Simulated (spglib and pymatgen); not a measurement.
Space group Pnnm (No. 58); a = 4.682 Å, b = 5.553 Å, c = 3.258 Å, α = β = γ = 90.00°

| atom | site | symmetry | x | y | z |
|---|---|---|---|---|---|
| Mn | 2a | ..2/m | 0.0000 | 0.0000 | 0.0000 |
| S | 4g | ..m | 0.1981 | 0.3684 | 0.0000 |

### Question
Describe the stacking of atomic layers parallel to (010) and the surface mesh of an ideal cut.

### Answer
Surface mesh 3.258 Å × 4.682 Å, angle 90.0°, area 15.25 Å². The stacking repeats (up to a lateral shift) every 5.553 Å. Layers (atoms within 0.1 Å grouped), per mesh:

```json
[
 {"layer": "1", "height (Å)": "0.00", "atoms": "S", "gap to next (Å)": "0.73"},
 {"layer": "2", "height (Å)": "0.73", "atoms": "Mn", "gap to next (Å)": "0.73"},
 {"layer": "3", "height (Å)": "1.46", "atoms": "S", "gap to next (Å)": "1.31"},
 {"layer": "4", "height (Å)": "2.78", "atoms": "S", "gap to next (Å)": "0.73"},
 {"layer": "5", "height (Å)": "3.51", "atoms": "Mn", "gap to next (Å)": "0.73"},
 {"layer": "6", "height (Å)": "4.24", "atoms": "S", "gap to next (Å)": "1.31"}
]
```

The structure is the DFT-relaxed one (GGA, GGA+U or r2SCAN) of Materials Project entry mp-1018804. Worked out with spglib and pymatgen to 0.01 Å.
